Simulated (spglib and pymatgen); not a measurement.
```cif
data_H18K6O18Sn3
_chemical_formula_sum 'K6 Sn3 H18 O18'
_space_group_name_H-M_alt 'R-3 :H'
_space_group_IT_number 148
_space_group_name_Hall '-R 3'
_cell_length_a 6.68021
_cell_length_b 6.68021
_cell_length_c 12.69358
_cell_angle_alpha 90.000
_cell_angle_beta 90.000
_cell_angle_gamma 120.000
loop_
_atom_site_label
_atom_site_type_symbol
_atom_site_symmetry_multiplicity
_atom_site_Wyckoff_symbol
_atom_site_fract_x
_atom_site_fract_y
_atom_site_fract_z
_atom_site_occupancy
K1 K 6 c 0.00000 0.00000 0.29076 1
Sn1 Sn 3 a 0.00000 0.00000 0.00000 1
H1 H 18 f 0.44372 0.00658 0.19567 1
O1 O 18 f 0.08679 0.29235 0.09383 1
```

Problem. List the strongest reflections for Cu Kα radiation (λ = 1.54184 Å).

Solution. Simulated powder pattern, Cu Kα, λ = 1.54184 Å (kinematic, ideal powder, no thermal factors, no anomalous dispersion; the 30 strongest lines at most, above 1 %, up to 2θ = 90°):

```csv
2θ (°),d (Å),I/Imax (%),hkl
16.84,5.264,100,(1 0 -1 1)
20.78,4.276,29,(0 1 -1 2)
21.00,4.231,33,(0003)
26.69,3.340,70,(1 1 -2 0)
31.73,2.820,17,(0 2 -2 1)
32.17,2.782,26,(1 0 -1 4)
34.20,2.622,99,(2 -1 -1 3)+(1 1 -2 3)
41.92,2.155,9.4,(3 -1 -2 1)+(2 1 -3 1)
42.28,2.138,41,(0 2 -2 4)
43.79,2.067,7.9,(3 -2 -1 2)+(1 2 -3 2)
47.13,1.928,21,(3 0 -3 0)
50.70,1.801,20,(3 -1 -2 4)+(2 1 -3 4)
51.11,1.787,17,(1 1 -2 6)+(2 -1 -1 6)
52.12,1.755,25,(0 3 -3 3)+(3 0 -3 3)
52.91,1.730,14,(1 0 -1 7)
54.98,1.670,18,(2 2 -4 0)
57.93,1.592,8.5,(1 3 -4 1)+(4 -3 -1 1)
59.51,1.553,14,(4 -2 -2 3)+(2 2 -4 3)
60.23,1.536,6.9,(0 2 -2 7)
65.15,1.432,7.2,(4 -3 -1 4)+(1 3 -4 4)
65.49,1.425,5.7,(3 0 -3 6)+(0 3 -3 6)
67.05,1.396,18,(2 1 -3 7)+(3 -1 -2 7)
71.47,1.320,4.9,(5 -2 -3 1)+(3 2 -5 1)
71.72,1.316,4.2,(4 0 -4 4)
75.27,1.262,9.7,(1 4 -5 0)+(4 1 -5 0)
76.89,1.240,5.1,(1 0 -1 10)
78.04,1.224,6.3,(3 2 -5 4)+(5 -2 -3 4)
79.18,1.210,14,(4 1 -5 3)+(1 4 -5 3)
79.81,1.202,8.4,(4 -3 -1 7)+(1 3 -4 7)
89.22,1.098,5.5,(3 -1 -2 10)+(2 1 -3 10)
```

The structure is the DFT-relaxed one (GGA, GGA+U or r2SCAN) of Materials Project entry mp-510002. Worked out with spglib and pymatgen to 0.01 Å.
